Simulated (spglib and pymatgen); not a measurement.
Space group P-1 (No. 2); a = 6.7405 Å, b = 6.7860 Å, c = 9.4121 Å, α = 69.27°, β = 83.66°, γ = 75.81°

```tsv
atom	site	symmetry	x	y	z
Ca	2i	1	0.0778	0.4160	0.3371
Ca	2i	1	0.5885	0.2383	0.6508
Ca	2i	1	0.2365	0.2569	0.9996
Si	2i	1	0.0386	0.0240	0.7004
Si	2i	1	0.7300	0.2279	0.0160
Si	2i	1	0.6129	0.3349	0.2945
O	2i	1	0.7621	0.0945	0.3861
O	2i	1	0.0470	0.7268	0.4017
O	2i	1	0.1441	0.1074	0.2627
O	2i	1	0.1342	0.0043	0.8635
O	2i	1	0.3879	0.8406	0.0927
O	2i	1	0.1289	0.5983	0.0612
O	2i	1	0.2640	0.4741	0.7423
O	2i	1	0.4187	0.3778	0.4062
O	2i	1	0.5498	0.3099	0.1362
```

### Question
Expand the sites to the full conventional cell.

### Answer
30 atoms, in fractional coordinates:

```json
[
 {"atom": "Ca", "x": "0.0778", "y": "0.4160", "z": "0.3371"},
 {"atom": "Ca", "x": "0.9222", "y": "0.5840", "z": "0.6629"},
 {"atom": "Ca", "x": "0.4115", "y": "0.7617", "z": "0.3492"},
 {"atom": "Ca", "x": "0.5885", "y": "0.2383", "z": "0.6508"},
 {"atom": "Ca", "x": "0.2365", "y": "0.2569", "z": "0.9996"},
 {"atom": "Ca", "x": "0.7635", "y": "0.7431", "z": "0.0004"},
 {"atom": "Si", "x": "0.0386", "y": "0.0240", "z": "0.7004"},
 {"atom": "Si", "x": "0.9614", "y": "0.9760", "z": "0.2996"},
 {"atom": "Si", "x": "0.2700", "y": "0.7721", "z": "0.9840"},
 {"atom": "Si", "x": "0.7300", "y": "0.2279", "z": "0.0160"},
 {"atom": "Si", "x": "0.3871", "y": "0.6651", "z": "0.7055"},
 {"atom": "Si", "x": "0.6129", "y": "0.3349", "z": "0.2945"},
 {"atom": "O", "x": "0.2379", "y": "0.9055", "z": "0.6139"},
 {"atom": "O", "x": "0.7621", "y": "0.0945", "z": "0.3861"},
 {"atom": "O", "x": "0.0470", "y": "0.7268", "z": "0.4017"},
 {"atom": "O", "x": "0.9530", "y": "0.2732", "z": "0.5983"},
 {"atom": "O", "x": "0.1441", "y": "0.1074", "z": "0.2627"},
 {"atom": "O", "x": "0.8559", "y": "0.8926", "z": "0.7373"},
 {"atom": "O", "x": "0.1342", "y": "0.0043", "z": "0.8635"},
 {"atom": "O", "x": "0.8658", "y": "0.9957", "z": "0.1365"},
 {"atom": "O", "x": "0.3879", "y": "0.8406", "z": "0.0927"},
 {"atom": "O", "x": "0.6121", "y": "0.1594", "z": "0.9073"},
 {"atom": "O", "x": "0.1289", "y": "0.5983", "z": "0.0612"},
 {"atom": "O", "x": "0.8711", "y": "0.4017", "z": "0.9388"},
 {"atom": "O", "x": "0.2640", "y": "0.4741", "z": "0.7423"},
 {"atom": "O", "x": "0.7360", "y": "0.5259", "z": "0.2577"},
 {"atom": "O", "x": "0.4187", "y": "0.3778", "z": "0.4062"},
 {"atom": "O", "x": "0.5813", "y": "0.6222", "z": "0.5938"},
 {"atom": "O", "x": "0.4502", "y": "0.6901", "z": "0.8638"},
 {"atom": "O", "x": "0.5498", "y": "0.3099", "z": "0.1362"}
]
```

Structure: Materials Project mp-4428, relaxed with DFT. Analysis: spglib and pymatgen, 0.01 Å.
